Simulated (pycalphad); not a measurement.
CALPHAD calculation (pycalphad, COST 507 light-alloy database (1999)), 1 atm. The data set is of 1999 and partly superseded. Amounts are mole fractions of atoms. Kinetics are ignored, which matters at the lower temperatures.

Q: Give the equilibrium state of Ti-19.72Ta (wt.%) at 850 K.

A: 
```
T = 850.00 K, P = 101325 Pa, N = 1 mol of atoms
G = -36231 J/mol, H = 16635 J/mol, S = 62.20 J/(mol K)  (SER reference)
chemical potentials (J/mol): Ti -35574, Ta -46349
phase             fraction      x(Ti)      x(Ta)
HCP_A3              0.9472     0.9680     0.0320
BCC_A2              0.0528     0.4198     0.5802
```

BCC_A2 is bcc; HCP_A3 is hcp.
